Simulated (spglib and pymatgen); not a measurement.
# Rb₂Ga₂Ge₃O₁₀ structure problem

Space group C2 (No. 5); a = 17.820 Å, b = 6.755 Å, c = 12.860 Å, α = γ = 90.00°, β = 133.27°

| atom | site | symmetry | x | y | z |
|---|---|---|---|---|---|
| Rb | 4c | 1 | 0.2617 | 0.8887 | 0.1311 |
| Rb | 4c | 1 | 0.1345 | 0.1417 | 0.3784 |
| Ga | 4c | 1 | 0.4148 | 0.1455 | 0.5373 |
| Ga | 4c | 1 | 0.1326 | 0.3930 | 0.0649 |
| Ge | 4c | 1 | 0.0574 | 0.6349 | 0.1933 |
| Ge | 2b | 2 | 0.5000 | 0.7649 | 0.5000 |
| Ge | 2a | 2 | 0.0000 | 0.0083 | 0.0000 |
| Ge | 4c | 1 | 0.3740 | 0.3867 | 0.2979 |
| O | 4c | 1 | 0.3453 | 0.3476 | 0.4039 |
| O | 4c | 1 | 0.4451 | 0.1881 | 0.3162 |
| O | 4c | 1 | 0.0553 | 0.1143 | 0.6533 |
| O | 4c | 1 | 0.1022 | 0.3963 | 0.5393 |
| O | 4c | 1 | 0.3600 | 0.1498 | 0.6189 |
| O | 4c | 1 | 0.2590 | 0.4029 | 0.1155 |
| O | 4c | 1 | 0.0288 | 0.4364 | 0.8691 |
| O | 4c | 1 | 0.1338 | 0.6096 | 0.1535 |
| O | 4c | 1 | 0.4958 | 0.3730 | 0.1166 |
| O | 4c | 1 | 0.1153 | 0.1470 | 0.1111 |

Primitive lattice vectors (Å):
```
 8.9099  -3.3775   0.0000
 8.9099   3.3775   0.0000
-8.8146   0.0000   9.3637
```

Question: Give the reciprocal lattice vectors (with 2π) and the volume of the Brillouin zone.

Answer: rows in 1/Å:
```
 0.3526  -0.9302   0.3319
 0.3526   0.9302   0.3319
 0.0000   0.0000   0.6710
```

Zone volume 0.4401 Å⁻³.

Question: How many irreducible k-points remain of a Γ-centred 6×6×4 mesh, with time reversal?

Answer: 47 of 144.

The structure is the DFT-relaxed one (GGA, GGA+U or r2SCAN) of Materials Project entry mp-1186921. By spglib and pymatgen, symprec 0.01 Å.
